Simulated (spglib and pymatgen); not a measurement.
```yaml
crystal:
  lattice:
    - [5.22004, 0.00000, 0.00000]
    - [-2.61002, 4.52069, 0.00000]
    - [0.00000, 0.00000, 9.70411]
  atoms:
    - { symbol: Li, position: [0.33333, 0.66667, 0.75000] }
    - { symbol: Li, position: [0.66667, 0.33333, 0.25000] }
    - { symbol: Cd, position: [0.00000, 0.00000, 0.50000] }
    - { symbol: Cd, position: [0.00000, 0.00000, 0.00000] }
    - { symbol: Fe, position: [0.66667, 0.33333, 0.75000] }
    - { symbol: Fe, position: [0.33333, 0.66667, 0.25000] }
    - { symbol: F, position: [0.65353, 0.01409, 0.63861] }
    - { symbol: F, position: [0.34647, 0.98591, 0.36139] }
    - { symbol: F, position: [0.98591, 0.63945, 0.63861] }
    - { symbol: F, position: [0.01409, 0.36055, 0.36139] }
    - { symbol: F, position: [0.36055, 0.34647, 0.63861] }
    - { symbol: F, position: [0.63945, 0.65353, 0.36139] }
    - { symbol: F, position: [0.98591, 0.34647, 0.86139] }
    - { symbol: F, position: [0.01409, 0.65353, 0.13861] }
    - { symbol: F, position: [0.36055, 0.01409, 0.86139] }
    - { symbol: F, position: [0.63945, 0.98591, 0.13861] }
    - { symbol: F, position: [0.65353, 0.63945, 0.86139] }
    - { symbol: F, position: [0.34647, 0.36055, 0.13861] }
```

**Question.** Give the reciprocal lattice vectors (with 2π) and the volume of the Brillouin zone.

**Answer.** rows in 1/Å:
```
1.2037  0.6949  0.0000
0.0000  1.3899  0.0000
0.0000  0.0000  0.6475
```

Zone volume 1.083 Å⁻³.

**Question.** How many irreducible k-points remain of a Γ-centred 5×5×3 mesh, with time reversal?

**Answer.** 12 of 75.

Coordinates from mp-1211087 of the Materials Project (computed, not measured). (spglib and pymatgen; tolerance 0.01 Å.)
